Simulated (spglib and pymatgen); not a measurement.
Simulated powder pattern, Co Kα, λ = 1.79026 Å (kinematic, ideal powder, no thermal factors, no anomalous dispersion; the 14 strongest lines at most, above 1 %, up to 2θ = 90°):

```
2θ (°)  I/Imax (%)
------  ----------
31.82           23
37.46           68
37.98           21
38.56           15
39.84           46
39.94           16
41.03           44
41.15          100
42.50           22
45.56           25
47.47           16
47.73           39
52.08           21
82.26           17
```

Task: To which candidate does the pattern belong?
(A) MgZr3, I4/mmm (No. 139), a = b = 4.4378 Å, c = 9.1455 Å, α = β = γ = 90.00°
(B) Zr5Si4, P4₁2₁2 (No. 92), a = b = 7.1430 Å, c = 13.0499 Å, α = β = γ = 90.00°
(C) Zr5Ge4, P4₁2₁2 (No. 92), a = b = 7.2538 Å, c = 13.2120 Å, α = β = γ = 90.00°
(D) Zr5Sb3, Pnma (No. 62), a = 10.8451 Å, b = 8.8500 Å, c = 7.6092 Å, α = β = γ = 90.00°

Result: D, Zr5Sb3, Pnma (No. 62), a = 10.8451 Å, b = 8.8500 Å, c = 7.6092 Å, α = β = γ = 90.00°

Other candidates: MgZr3, DFT-relaxed, Materials Project mp-1094472; Zr5Ge4, DFT-relaxed, Materials Project mp-1200749; Zr5Si4, DFT-relaxed, Materials Project mp-1304.

Coordinates from mp-505759 of the Materials Project (computed, not measured). Analysis: spglib and pymatgen, 0.01 Å.
